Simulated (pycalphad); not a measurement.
An equivalent pycalphad script:

```python
from pycalphad import Database, equilibrium, calculate, variables as v
import numpy as np
db = Database('COST507.tdb')
comps = ['CU', 'ZN', 'VA']
phases = ['BCC_B2', 'CUZN_GAMMA', 'FCC_A1', 'HCP_A3', 'HCP_ZN', 'LIQUID']
eq = equilibrium(db, comps, phases, {v.X('ZN'): 0.231, v.T: np.arange(1450, 349, -20), v.P: 101325, v.N: 1}, output=['HM', 'SM'])
```

Source of the numbers: pycalphad with the COST 507 light-alloy database (1999); pressure 1 atm. No gas phase is included, though pure Zn would boil below 1177 °C. These are 1990s assessments: newer ones move some temperatures and phases. Amounts are mole fractions of atoms. Kinetics are ignored, which matters at the lower temperatures.

Results at three of the temperatures:

```
T = 1430.00 K, P = 101325 Pa, N = 1 mol of atoms
G = -93054 J/mol, H = 37595 J/mol, S = 91.36 J/(mol K)  (SER reference)
chemical potentials (J/mol): Cu -81972, Zn -129945
phase             fraction      x(Cu)      x(Zn)
LIQUID              1.0000     0.7690     0.2310
```

```
T = 1050.00 K, P = 101325 Pa, N = 1 mol of atoms
G = -61857 J/mol, H = 14476 J/mol, S = 72.70 J/(mol K)  (SER reference)
chemical potentials (J/mol): Cu -53312, Zn -90305
phase             fraction      x(Cu)      x(Zn)
FCC_A1              1.0000     0.7690     0.2310
```

```
T = 490.00 K, P = 101325 Pa, N = 1 mol of atoms
G = -26464 J/mol, H = -1267 J/mol, S = 51.42 J/(mol K)  (SER reference)
chemical potentials (J/mol): Cu -19805, Zn -48633
phase             fraction      x(Cu)      x(Zn)
FCC_A1              1.0000     0.7690     0.2310
```

Changes of the phase set, refined by bisection:

| T (°C) | phases above | phases below |
|---|---|---|
| 983.5 | liquid | fcc + liquid |
| 957.9 | fcc + liquid | fcc |

FCC_A1 is fcc. In Cu-Zn the hcp model also describes the ε phase near CuZn₄.
